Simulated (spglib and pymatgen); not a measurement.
Film: Rb2P2Pt, Cmcm (No. 63), a = 6.5583 Å, b = 14.3922 Å, c = 6.1703 Å, α = β = γ = 90.00°.

Substrate: Pt, Fm-3m (No. 225), a = b = c = 3.9432 Å, α = β = γ = 90.00°; face (001).

Q: Find a small coincidence cell for low-index faces of Rb2P2Pt on Pt (001), and its misfit.

A: One answer among several that fit: lattice matching after Zur and McGill, cells up to 250 Å², about 3 % in length and 1 % in angle, strain as put on the film; geometry alone, chemistry at the interface ignored.

```tsv
film face	film meshes	substrate meshes	area (Å²)	side 1 (Å)	side 2 (Å)	angle (°)	strain 1 (%)	strain 2 (%)
(100)	none	–	–	–	–	–	–	–
(010)	none	–	–	–	–	–	–	–
(001)	5	30	233.2	7.89	29.64	86.2	-0.3	-0.9
(110)	4	25	194.4	6.23	31.17	90.0	+1.0	-1.4
```

Pt: Coordinates from mp-126 of the Materials Project (computed, not measured).

The structure is the DFT-relaxed one (GGA, GGA+U or r2SCAN) of Materials Project entry mp-1205641. (spglib and pymatgen; tolerance 0.01 Å.)
